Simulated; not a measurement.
AlN (zinc blende; a metastable form), cell Al32N32, begun in the crystal structure [in the run: it stayed crystalline; mean temperature 2695 K (target 2580 K)]; MD at a mean temperature of 2695 K and a mean pressure of 0.9 GPa, 2.0 ps sampled (in preparation the cell's shape was held), k-points: Γ only, no spin polarisation or spin-orbit coupling.

Prepared at the same level. The cell wasn't fully relaxed to the target pressure: the run's mean is 0.9 GPa. On the run's last frame a denser k-mesh moved the forces by 0.035 eV/Å rms, the static pressure by 0.22 GPa and the free energy by -13 meV/atom, which is about how far such values are converged. Warnings of the run: stress scf threshold loose, symmetry auto disabled.

Problem. Estimate the Kohn-Sham gap at the supercell's Γ point, along the run; coordination of N (bonds up to Al-N 2.78 Å); first peak of g(Al-N) that PBE returns for this input.

Solution. 
* **Kohn-Sham gap at the supercell's Γ point, along the run**: mean 1.64 eV, spread 0.28, from 0.88 to 2.39 eV
* **coordination of N (bonds up to Al-N 2.78 Å)**: 4.00 (4-fold 100 %)
* **first peak of g(Al-N)**: 1.90 Å, height 5.4
